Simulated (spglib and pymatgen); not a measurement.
**Rb₃NbO₈ in I-42m**

Space group I-42m (No. 121); a = 7.1178 Å, b = 7.1178 Å, c = 7.9660 Å, α = 90.00°, β = 90.00°, γ = 90.00°

```
atom  site  symmetry       x       y       z
----  ----  --------  ------  ------  ------
Rb      2b      -42m  0.0000  0.0000  0.5000
Rb      4d      -4..  0.0000  0.5000  0.2500
Nb      2a      -42m  0.0000  0.0000  0.0000
O       8i       ..m  0.1372  0.1372  0.1865
O       8i       ..m  0.2064  0.2064  0.0202
```

The cell is strained by -3 % along [100]; perpendicular directions and fractional coordinates are kept.

### Question
Which space group has the crystal after this change?

### Answer
Orthorhombic, point group 222 (order 4, from 8), Pearson symbol oI24. Geometry alone; nothing is said of energy. Sites in one of the equivalent settings:

Space group I222 (No. 23); a = 6.9043 Å, b = 7.1178 Å, c = 7.9660 Å, α = β = γ = 90.00°

```
atom  site  symmetry       x       y       z
----  ----  --------  ------  ------  ------
Rb      2c       222  0.0000  0.0000  0.5000
Rb      4j       ..2  0.0000  0.5000  0.2500
Nb      2a       222  0.0000  0.0000  0.0000
O       8k         1  0.1372  0.1372  0.1865
O       8k         1  0.2064  0.2064  0.0202
```

Coordinates from mp-9808 of the Materials Project (computed, not measured). (spglib and pymatgen; tolerance 0.01 Å.)
